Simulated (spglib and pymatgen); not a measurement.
Space group Pmc2₁ (No. 26); a = 5.579 Å, b = 7.686 Å, c = 9.911 Å, α = β = γ = 90.00°

| atom | site | symmetry | x | y | z |
|---|---|---|---|---|---|
| Rb | 2b | m.. | 0.5000 | 0.1182 | 0.4860 |
| Rb | 2a | m.. | 0.0000 | 0.3768 | 0.1370 |
| Cr | 2a | m.. | 0.0000 | 0.1172 | 0.7408 |
| Cr | 2b | m.. | 0.5000 | 0.5786 | 0.3381 |
| F | 4c | 1 | 0.2705 | 0.4558 | 0.4201 |
| F | 4c | 1 | 0.2520 | 0.7043 | 0.2373 |
| F | 4c | 1 | 0.2280 | 0.0463 | 0.2350 |
| F | 2b | m.. | 0.5000 | 0.2427 | 0.9509 |
| F | 2b | m.. | 0.5000 | 0.4414 | 0.1923 |
| F | 2a | m.. | 0.0000 | 0.1577 | 0.5635 |
| F | 2a | m.. | 0.0000 | 0.1468 | 0.9180 |

Question: Which lines does a powder of this crystal give with Cu Kα radiation (λ = 1.54184 Å)?

Answer: Simulated powder pattern, Cu Kα, λ = 1.54184 Å (kinematic, ideal powder, no thermal factors, no anomalous dispersion; the 30 strongest lines at most, above 1 %, up to 2θ = 90°):

| 2θ (°) | d (Å) | I/Imax (%) | hkl |
|---|---|---|---|
| 14.58 | 6.073 | 19 | (011) |
| 21.63 | 4.108 | 25 | (111) |
| 24.02 | 3.705 | 100 | (102) |
| 24.85 | 3.583 | 67 | (021) |
| 26.71 | 3.337 | 85 | (112) |
| 29.43 | 3.035 | 31 | (013) |
| 29.63 | 3.015 | 94 | (121) |
| 32.09 | 2.789 | 38 | (200) |
| 36.26 | 2.478 | 9.5 | (004) |
| 38.16 | 2.358 | 38 | (014) |
| 38.86 | 2.318 | 32 | (212) |
| 39.43 | 2.285 | 20 | (123) |
| 39.60 | 2.276 | 16 | (032) |
| 39.77 | 2.266 | 14 | (131) |
| 41.01 | 2.201 | 70 | (221) |
| 44.10 | 2.054 | 18 | (213) |
| 44.77 | 2.024 | 23 | (033) |
| 47.31 | 1.921 | 8.9 | (040) |
| 47.79 | 1.903 | 8.6 | (133) |
| 50.27 | 1.815 | 13 | (115) |
| 50.69 | 1.801 | 16 | (214) |
| 53.74 | 1.706 | 13 | (142) |
| 54.01 | 1.698 | 8.9 | (312) |
| 55.69 | 1.650 | 17 | (321) |
| 56.14 | 1.638 | 21 | (233) |
| 58.31 | 1.582 | 19 | (240) |
| 59.60 | 1.551 | 10 | (116) |
| 61.43 | 1.509 | 14 | (135) |
| 61.80 | 1.501 | 12 | (234) |
| 67.12 | 1.395 | 13 | (400) |

Coordinates from mp-559677 of the Materials Project (computed, not measured). (spglib and pymatgen; tolerance 0.01 Å.)
